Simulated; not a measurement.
Zero-point energy: PBE against B3LYP (VWN5) for 16 period-3 main-group species (kcal/mol; each level at its own relaxed geometries; where no basis is named, def2-TZVP; DFT functionals carry a dispersion term only where D3 is named).

```csv
species,quantity,PBE
"neopentasilane (SMILES [SiH3][Si]([SiH3])([SiH3])[SiH3]), singlet",harmonic zero-point energy,61.23
"diboron tetrachloride (SMILES ClB(Cl)B(Cl)Cl), singlet",harmonic zero-point energy,8.05
"Al(Me)3(NH3), singlet",harmonic zero-point energy,88.32
"Al(Me)(OH)2 (SMILES [CH3][Al]([OH])[OH]), singlet",harmonic zero-point energy,38.41
"Al(Me)3 (SMILES [CH3][Al]([CH3])[CH3]), singlet",harmonic zero-point energy,64.51
"AlF2Cl, singlet",harmonic zero-point energy,4.08
"[H9Si4]+, singlet",harmonic zero-point energy,44.98
"SiF4, singlet",harmonic zero-point energy,7.58
"disilylmethane (SMILES [SiH3]C[SiH3]), singlet",harmonic zero-point energy,46.54
"Si(Me)4 (SMILES C[Si](C)(C)C), singlet",harmonic zero-point energy,89.79
"[H7OSi2]+ (SMILES [SiH3][OH+][SiH3]), singlet",harmonic zero-point energy,40.10
"Al2(mu-H)2Cl4, singlet",harmonic zero-point energy,14.54
"Al2H4O2, [OH][AlH][O][AlH2] (Cs), singlet",harmonic zero-point energy,23.39
"[H6NSi2]+, singlet",harmonic zero-point energy,35.54
"SiFCl3, singlet",harmonic zero-point energy,5.18
"Si(OH)4 (SMILES O[Si](O)(O)O), singlet",harmonic zero-point energy,35.19
```

### Question
Predict the sign and size of the difference between PBE and B3LYP (VWN5) for these rows.

### Answer
Over these rows PBE lies above B3LYP (VWN5) in 0 and below it in 16. Mean signed difference -1.12 kcal/mol (median -1.08), mean absolute 1.12 kcal/mol. Range: -2.25 (Si(Me)4 (SMILES C[Si](C)(C)C), singlet) to -0.12 (SiFCl3, singlet); the mean absolute value is 2.9 % of the mean B3LYP (VWN5) value.

| species | quantity | PBE | B3LYP (VWN5) | PBE − B3LYP (VWN5) |
|---|---|---|---|---|
| Si(Me)4 (SMILES C[Si](C)(C)C), singlet | harmonic zero-point energy | 89.79 | 92.04 | -2.25 |
| neopentasilane (SMILES [SiH3][Si]([SiH3])([SiH3])[SiH3]), singlet | harmonic zero-point energy | 61.23 | 63.40 | -2.17 |
| Al(Me)3(NH3), singlet | harmonic zero-point energy | 88.32 | 90.46 | -2.14 |
| [H9Si4]+, singlet | harmonic zero-point energy | 44.98 | 46.85 | -1.87 |
| Al(Me)3 (SMILES [CH3][Al]([CH3])[CH3]), singlet | harmonic zero-point energy | 64.51 | 66.05 | -1.55 |
| disilylmethane (SMILES [SiH3]C[SiH3]), singlet | harmonic zero-point energy | 46.54 | 48.02 | -1.48 |
| [H7OSi2]+ (SMILES [SiH3][OH+][SiH3]), singlet | harmonic zero-point energy | 40.10 | 41.53 | -1.43 |
| [H6NSi2]+, singlet | harmonic zero-point energy | 35.54 | 36.78 | -1.24 |
| Al(Me)(OH)2 (SMILES [CH3][Al]([OH])[OH]), singlet | harmonic zero-point energy | 38.41 | 39.33 | -0.91 |
| Si(OH)4 (SMILES O[Si](O)(O)O), singlet | harmonic zero-point energy | 35.19 | 36.09 | -0.91 |
| Al2H4O2, [OH][AlH][O][AlH2] (Cs), singlet | harmonic zero-point energy | 23.39 | 24.15 | -0.76 |
| Al2(mu-H)2Cl4, singlet | harmonic zero-point energy | 14.54 | 15.03 | -0.49 |
| SiF4, singlet | harmonic zero-point energy | 7.58 | 7.84 | -0.26 |
| diboron tetrachloride (SMILES ClB(Cl)B(Cl)Cl), singlet | harmonic zero-point energy | 8.05 | 8.20 | -0.15 |
| AlF2Cl, singlet | harmonic zero-point energy | 4.08 | 4.21 | -0.13 |
| SiFCl3, singlet | harmonic zero-point energy | 5.18 | 5.31 | -0.12 |

B3LYP (VWN5) is itself an approximate functional, so these are differences between two approximations. How the rows were picked: each rests on the lowest structure that B3LYP (VWN5) found for a species, here main-group singlets alone, and only if it has the bonds drawn (isomer and cluster sets apart). 16 such values of this class stand on points that pass the checks (modes over 15 cm⁻¹, clear bonding, no singlet with degenerate open orbitals and, where defined, T1 under 0.022 for singlets or 0.03 for open shells and <S²> within 0.1 of the pure value); species with a large T1 in CCSD(T) are not taken. For 16 of them PBE reaches like points (same bonds, angles within 12°, torsions within 30°, angle sums at three-coordinate atoms within 8°) that pass too. All of them are shown. Differences are taken before rounding.
